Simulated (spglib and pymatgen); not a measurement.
Fe2CoO4: cubic, a = 8.4464 Å, b = 8.4464 Å, c = 8.4464 Å, α = 90.00°, β = 90.00°, γ = 90.00°.

### Question
Compute d for (103) and (-1 2 0) and their interplanar angle.

### Answer
d(103) = 2.671 Å, d(-1 2 0) = 3.777 Å, angle between normals 98.1°; both lie in the zone [-6 -3 2].

### Question
Compute d for (312) and (1 -2 3) and their interplanar angle.

### Answer
d(312) = 2.257 Å, d(1 -2 3) = 2.257 Å, angle between normals 60.0°; both lie in the zone [1 -1 -1].

### Question
Give the spacings of the planes (1 -2 3) and (1 1 -1) and the angle between them.

### Answer
d(1 -2 3) = 2.257 Å, d(1 1 -1) = 4.877 Å, angle between normals 128.1°; both lie in the zone [-1 4 3].

Structure: Materials Project mp-753222, relaxed with DFT. By spglib and pymatgen, symprec 0.01 Å.
